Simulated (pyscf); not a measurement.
This saddle point was located with ωB97X-D3(BJ)/def2-SVP in PySCF.

```
Si
O 1 1.6591
H 2 0.9677 1 109.39
O 1 1.6900 2 96.10 3 -5.52
H 4 0.9625 1 116.33 2 167.71
H 1 1.4815 2 131.65 3 107.22
H 1 1.7211 6 107.48 4 90.85
H 7 0.9602 1 79.45 6 81.76
S 8 1.7404 7 155.03 1 -0.96
H 9 1.3471 8 91.56 7 96.84
```
Charge 0, spin multiplicity 1.

Surface: singlet, charge 0. Lowest wavenumbers (cm⁻¹): 1075i, 149, 223, 278, 325.

Task: Name the species on either side of this saddle.

Result: HO–SiH₂–OH + H₂S ⇌ HO–SiH(OH)–SH + hydrogen (H₂), a four-centre exchange read from left to right: H–Si, H–S broken and S–Si, H–H formed. At ωB97M-D3(BJ)/def2-TZVP it lies +42.4 kcal/mol from the left side and +53.6 kcal/mol from the right (each side as separated species at their lowest minima found). One saddle was located; it need not be the lowest between these sides.
